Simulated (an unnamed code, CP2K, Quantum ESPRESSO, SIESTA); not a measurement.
**CdPdF₆ (P1, 8 atoms in the cell) computed with different codes at matched settings**

Relaxation of cell and atoms.

```
CELL_PARAMETERS angstrom
      2.52840     1.45977     4.83510
     -2.52840     1.45977     4.83510
      0.00000    -2.91954     4.83510
ATOMIC_POSITIONS crystal
  Cd 0.50971 0.48185 0.50337
  Pd 0.00975 0.00061 0.99132
  F  0.40041 0.04982 0.78024
  F  0.59804 0.94909 0.21389
  F  0.76870 0.40656 0.05933
  F  0.21785 0.60766 0.95068
  F  0.05204 0.77936 0.39999
  F  0.94351 0.22506 0.60118
```

Shared settings, as the unnamed code writes them: kpoints.mp_grid.grid = 3 3 3; scf.occupations.method = fixed. Potentials and cutoffs stand in the table.

```
code                                                                                                                                 model  final volume (Å³/atom)  gap on the mesh (eV)       cutoff
----------------  ------------------------------------------------------------------------------------------------------------------------  ----------------------  --------------------  -----------
Quantum ESPRESSO                                                                       LDA (PZ), GBRV 1.5 ultrasoft (LDA) pseudopotentials                   12.51                 2.019        40 Ry
SIESTA            LDA PW92, numerical atomic orbitals DZP, PseudoDojo LDA standard norm-conserving potentials (rewritten from UPF to PSML)                   11.38                 1.863  grid 350 Ry
CP2K                                                  LDA (Pade form), GPW, DZVP-MOLOPT-SR-GTH basis, GTH-PADE potentials (GTH_POTENTIALS)                   12.31                 2.084  grid 550 Ry
unnamed                                                                                                LDA (PW92), PAW files made with PBE                   12.49                 2.075      default
```

Gaps are read on the mesh.

The spread over the programs that give each value: final volume within 1.13 Å³/atom; gap on the mesh within 0.221 eV.

SIESTA and CP2K use small atom-centred bases, whose incompleteness enters pressures, forces and empty levels differently from a plane-wave cutoff. The same LDA comes in different parametrisations, which differ slightly. The programs treat the finite-basis stress differently while the cell relaxes: the unnamed code adds an estimate of it.

The starting cell comes from a database of computed structures (which also holds hypothetical and non-ambient phases and stackings), without a prior relaxation at this level. Its atoms were displaced at random from the sites of space group no. 148.

Keys are those of the unnamed code.
